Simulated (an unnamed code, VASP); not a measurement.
## BaNaSF: VASP beside the unnamed code

One calculation is typed for both programs; each brings its own data sets. How far apart do they land? The cell is invented: As first built, before any earlier steps moved the atoms or strained the cell (in the runner's words): Na for Cu in the BaCuSF structure of space group P4/nmm. It may not be a known or stable phase. The two relaxations start from unlike cells of this crystal (the structure described is the unnamed code's start), so only their ends are compared.

Program: the unnamed code. Level of theory: plane waves, with VASP 6.6.1 beside it; PBE. Results are calculated unless marked as measured.

## Step 1: The starting structure

It takes space group P4/nmm (No. 129, tetragonal). Conventional cell: a = 4.292 Å, b = 4.292 Å, c = 9.463 Å, α = 90.00°, β = 90.00°, γ = 90.00°. Nearest to Ba lie 4 F at 2.74 Å and 4 S at 3.46 Å. Nearest to Na lie 4 S at 2.54 Å. Nearest to S lie 4 Na at 2.54 Å and 4 Ba at 3.46 Å. F has 4 Ba at 2.74 Å nearest. It derives from BaCuSF. As first built, before any earlier steps moved the atoms or strained the cell (in the runner's words): Na for Cu in the BaCuSF structure of space group P4/nmm. Farther neighbours and most contacts between anions are not listed.

Coordinates:

```cif
data_structure
_symmetry_space_group_name_H-M 'P 1'
_symmetry_Int_Tables_number 1
_cell_length_a 4.2916
_cell_length_b 4.2916
_cell_length_c 9.4629
_cell_angle_alpha 90.000
_cell_angle_beta 90.000
_cell_angle_gamma 90.000
_cell_volume 174.29
loop_
_atom_site_label
_atom_site_type_symbol
_atom_site_fract_x
_atom_site_fract_y
_atom_site_fract_z
_atom_site_occupancy
Ba1 Ba 0.00000 0.50000 0.81990 1
Ba2 Ba 0.50000 0.00000 0.18010 1
Na3 Na 0.50000 0.50000 0.50000 1
Na4 Na 0.00000 0.00000 0.50000 1
S5 S 0.00000 0.50000 0.35651 1
S6 S 0.50000 0.00000 0.64349 1
F7 F 0.50000 0.50000 0.00000 1
F8 F 0.00000 0.00000 0.00000 1
```

## Step 2: unnamed code: relaxation of cell and atoms, PBE

The unnamed code runs on its default PAW (the set named soft_2) files.

The relaxed volume is the usual yardstick between codes: in a stiff, nearly cubic crystal its relative difference is about their pressure difference at one cell divided by the bulk modulus.

The input, input.yaml:

```yaml
crystal:
  lattice:
    - [4.2915925998, 0.0, 0.0]
    - [0.0, 4.2915925998, 0.0]
    - [0.0, 0.0, 9.4629400371]
  atoms:
    - { symbol: Ba, position: [0.0, 0.5, 0.819903] }
    - { symbol: Ba, position: [0.5, 0.0, 0.180097] }
    - { symbol: Na, position: [0.5, 0.5, 0.5] }
    - { symbol: Na, position: [0.0, 0.0, 0.5] }
    - { symbol: S, position: [0.0, 0.5, 0.356507] }
    - { symbol: S, position: [0.5, 0.0, 0.643493] }
    - { symbol: F, position: [0.5, 0.5, 0.0] }
    - { symbol: F, position: [0.0, 0.0, 0.0] }
kpoints:
  mp_grid: { grid: [6, 6, 4] }
scf:
  occupations: { method: gaussian, width: 0.03 }
hamiltonian:
  xc: pbe
output:
  forces: true
  stress: true
relax:
  f_tol: 0.02
  max_steps: 60
  cell: {}
```

Command:

```
$ dft run input.yaml --threads 2 --pin off --max-ram 4096MiB --backend cpu --events-out ev --progress --plain --runs-dir out
```

Numbers of over 12 decimals in the logs are rounded to 6 here.

What it wrote:

```text
Engine: dft, aarch64-unknown-linux-gnu
Pseudopotentials: kind: paw
Pseudopotential: Ba, paw, valence charge 10, recommended cutoff 420 eV (normal), Ba.paw
Pseudopotential: Na, paw, valence charge 9, recommended cutoff 420 eV (normal), Na.paw
Pseudopotential: S, paw, valence charge 6, recommended cutoff 420 eV (normal), S.paw
Pseudopotential: F, paw, valence charge 7, recommended cutoff 420 eV (normal), F.paw
Functional definition: PBE
  parameter kappa = 0.804
  parameter beta = 0.066725
  exchange = pbe_x(kappa = kappa, mu = beta*pi^2/3)
  correlation = pbe_c(beta = beta)
Crystal: 8 atoms, lattice volume = 174.286 Å³
Basis set: ecut = 420 eV, 3415 PW (Γ), exchange–correlation on 60×60×128 points (8 copies of the dense FFT grid, shifted against one another)
Bands: 40, of which v1, the nominal top of the filled ones, is band 32 counted from 1 (31 counted from 0)
Symmetry: 16 space group operations
Space group: P4/nmm (ITA 129), of the structure as read, at distance tolerance 5.6e-5 Å
k-points: 30 of 144
Non-local potential: Ba, projectors of the file, l = 0: 3, l = 1: 2, l = 2: 2, l = 3: 2
Non-local potential: Na, projectors of the file, l = 0: 3, l = 1: 2, l = 2: 1
Non-local potential: S, projectors of the file, l = 0: 2, l = 1: 2, l = 2: 2
Non-local potential: F, projectors of the file, l = 0: 2, l = 1: 2, l = 2: 1
PAW form: soft (Blöchl's): semilocal exchange-correlation on the pseudo side does not see the compensation charge
PAW one-centre angular grid: Ba, 194 points (default); XC on 64 Gauss nodes
PAW one-centre angular grid: Na, 110 points (default); XC on 64 Gauss nodes
PAW one-centre angular grid: S, 110 points (default); XC on 64 Gauss nodes
PAW one-centre angular grid: F, 110 points (default); XC on 64 Gauss nodes
Initial density: superposition of atomic densities (neutral atoms: chi_scale 0, normalization atom), corrected by the library's trained network
Initial wavefunctions: pseudopotential atomic-orbital guess
Functional: x = pbe(κ = 0.804, μ = 0.219515), c = pbe(β = 0.066725)
SCF iter   1: F=—  HF=-18305.276614 eV  |F-HF|=—  |Δ(HF+E_count)|=         —  Δρ=2.41e-3  dr2=2.13e-2  ethr=1.77e-3  ⟨swp⟩=8.6  Hψ=6161  notcnv=0
preconditioner: auto → Resta (q_TF=auto, 2.309 Å⁻¹)  ε∞=3.6  [insulator: Δε(μ)=3.595 eV  Ē_g=11.026 eV  σ=0.030 eV  W_gap=1.00  n_scr=38 (ndim 8)  ℏωp=17.8 eV  f_vac=0.020  D(μ)=0.00/eV (n_scr^D=0)  ε∞_Penn≈3.6]
SCF iter   2: F=—  HF=-18305.273223 eV  |F-HF|=—  |Δ(HF+E_count)|=   3.39e-3  Δρ=1.67e-3  dr2=7.06e-3  ethr=3.32e-5  ⟨swp⟩=3.0  Hψ=2161  notcnv=0  defer=88
SCF iter   3: F=—  HF=-18305.271768 eV  |F-HF|=—  |Δ(HF+E_count)|=   1.46e-3  Δρ=4.98e-4  dr2=1.79e-3  ethr=1.10e-5  ⟨swp⟩=2.1  Hψ=1853  notcnv=0  defer=88
SCF iter   4: F=—  HF=-18305.271370 eV  |F-HF|=—  |Δ(HF+E_count)|=   3.98e-4  Δρ=2.88e-4  dr2=2.09e-4  ethr=2.79e-6  ⟨swp⟩=2.5  Hψ=1756  notcnv=0  defer=88
SCF iter   5: F=—  HF=-18305.271365 eV  |F-HF|=—  |Δ(HF+E_count)|=   5.03e-6  Δρ=1.02e-4  dr2=3.54e-5  ethr=3.26e-7  ⟨swp⟩=2.0  Hψ=1660  notcnv=0  defer=88
SCF iter   6: F=—  HF=-18305.271626 eV  |F-HF|=—  |Δ(HF+E_count)|=   2.61e-4  Δρ=2.30e-5  dr2=1.17e-6  ethr=5.53e-8  ⟨swp⟩=2.3  Hψ=1865  notcnv=0  defer=88
SCF iter   7: F=-18305.271627 eV  HF=-18305.271627 eV  |F-HF|=3.23e-8  |Δ(HF+E_count)|=   7.28e-7  Δρ=4.67e-6  dr2=4.29e-8  ethr=1.56e-10  ⟨swp⟩=3.8  Hψ=4949  notcnv=0
SCF 1 converged in 7 iterations: F = -18305.271627 eV  dr2 = 4.29e-8
  greatest PAW one-centre occupation: 0.999 electrons in one spin orbital (limit 2), on the Na atom at site 3 (counted from 0), in its partial waves of l = 0
relax step   1: F+E_penalty+E_count = -18305.27162719 eV  Δ(F+E_penalty+E_count) = +0.000e0 eV  max|allowed force component| = 1.735e0 eV/Å  Δτ_max = 0.0000 Å  P = +3.153 GPa  Ω = 174.286 Å³  (7 SCF iters, dr2 threshold 1.00e-7 eV, accepted)
[...]
relax step   8: F+E_penalty+E_count = -18306.13234838 eV  Δ(F+E_penalty+E_count) = +7.278e-5 eV  max|allowed force component| = 7.087e-3 eV/Å  Δτ_max = 0.0019 Å  P = +0.022 GPa  Ω = 184.232 Å³  energy of the carried Pulay correction = -3.717e-4 eV  (5 SCF iters, dr2 threshold 8.58e-8 eV, accepted)
[...]
relax step   9: F+E_penalty+E_count = -18306.13271386 eV  Δ(F+E_penalty+E_count) = -3.655e-4 eV  max|allowed force component| = 7.129e-3 eV/Å  Δτ_max = 0.0000 Å  P = +0.024 GPa  Ω = 184.232 Å³  stress off target by 5.43e-2 GPa  SCF on the basis re-selected at this cell (its energy is not comparable with the rows above)  (6 SCF iters)
[...]
relax step  10: F+E_penalty+E_count = -18306.13268144 eV  Δ(F+E_penalty+E_count) = +3.242e-5 eV  max|allowed force component| = 5.631e-4 eV/Å  Δτ_max = 0.0012 Å  P = +0.001 GPa  Ω = 184.325 Å³  energy of the carried Pulay correction = -7.139e-5 eV  (5 SCF iters, dr2 threshold 7.37e-9 eV, accepted)
[...]
relax step  11: F+E_penalty+E_count = -18306.13273212 eV  Δ(F+E_penalty+E_count) = -5.068e-5 eV  max|allowed force component| = 5.643e-4 eV/Å  Δτ_max = 0.0000 Å  P = +0.001 GPa  Ω = 184.325 Å³  stress off target by 1.32e-2 GPa  SCF on the basis re-selected at this cell (its energy is not comparable with the rows above)  (6 SCF iters)
basis re-selected at this cell: Δ(F+E_penalty+E_count) = -5.068e-5 eV, ΔP = +0.000 GPa vs the last step (what re-selecting the basis moved, of the pressure what is left beyond the Pulay correction that the steps carried, after the strain that the cell walked since its last selection, with what the two solves' SCF thresholds leave and, on support functions, any second-order correction that the steps lacked; it is no m [...]
SCF converged after 6 iterations
Free energy (F): -18306.132732 eV
Harris-Foulkes:  -18306.132732 eV  (|F-HF|=0.00e0)
Internal energy: -18306.132732 eV  (E = F + TS)
E sigma→0 (E₀):  -18306.132732 eV
Fermi energy:    6.688925 eV
--- Per-component energies (eV) ---
  E_band       = -563.231430
  E_kinetic    = 1207.839276
  E_local      = -4798.950315  (includes V_loc(G=0)·N_el)
  E_nonlocal   = 547.373943
  E_hartree    = 1764.780662
  E_xc         = -772.570132
  E_vxc        = -756.730304  (∫ρ·V_xc dr)
  E_paw        = -12579.019739  (= ΣΔE_a)
  E_vpaw       = -292.329448  (= ΣTr[D̂ρ^β])
  E_aug_tail   = 0.004064  (compensation charges beyond the density's cutoff)
  E_ewald      = -3675.590491
  E_smearing   = -0.000000  (= −TS)
  E_closure    = 0.000000  (closes the sum)
  Σ components = -18306.132732   (vs F -18306.132732, Δ=0.00e0)
--- Forces (eV/Å), atoms counted from 1 ---
  atom   1  Ba     0.00000000     0.00000000    -0.00016983
  atom   2  Ba     0.00000000     0.00000000     0.00016983
  atom   3  Na     0.00000000     0.00000000     0.00000000
  atom   4  Na     0.00000000     0.00000000    -0.00000000
  atom   5  S      0.00000000     0.00000000    -0.00056429
  atom   6  S      0.00000000     0.00000000     0.00056429
  atom   7  F      0.00000000     0.00000000     0.00000000
  atom   8  F      0.00000000     0.00000000     0.00000000
  max |Σ_I F_I| component: 6.94e-18 eV/Å
--- Stress (GPa, compression-positive) ---
       -0.005520       0.000000       0.000000
        0.000000      -0.005520       0.000000
        0.000000       0.000000       0.013210
  P = ⅓ Tr σ = 0.0007 GPa (0.007 kbar)
--- Relaxed structure (8 steps of the walk, 8 accepted, 3 SCFs on fresh bases) ---
  F+E_penalty+E_count = -18306.13273212 eV   max|allowed force component| = 5.643e-4 eV/Å   (the final SCF, on the basis selected at the relaxed cell)
  cell:  # Å, volume = 184.3254 Å³
    - [4.339779, 0, 0.0]
    - [0, 4.339779, 0.0]
    - [0.0, 0.0, 9.787008]
  atoms:
    - { symbol: Ba, position: [0, 0.500000, 0.843309] }
    - { symbol: Ba, position: [0.500000, 0, 0.156691] }
    - { symbol: Na, position: [0.500000, 0.500000, 0.500000] }
    - { symbol: Na, position: [0, 0, 0.500000] }
    - { symbol: S, position: [0, 0.500000, 0.321503] }
    - { symbol: S, position: [0.500000, 0, 0.678497] }
    - { symbol: F, position: [0.500000, 0.500000, 0] }
    - { symbol: F, position: [0, 0, 0] }
```

The job ended after 61 s (2 threads of Arm Neoverse V2, shared host; peak memory 0.55 GiB).

(Part 1 of 2 ends here.)

[Lines on the potential files, build, host, timing and source positions are cut from VASP's logs without a mark.]

[Logs are printed without paths, hosts, clocks, repeated set-up lines and the standing remarks that a program may print on its own settings, such as how far it seeks lower states.]

[Hosts, paths, dates, database ids (printed as entryN), source tags and the programs' standing remarks are cut or masked in the printed files.]

[VASP runs that did not converge can be left out without a line of their own.]
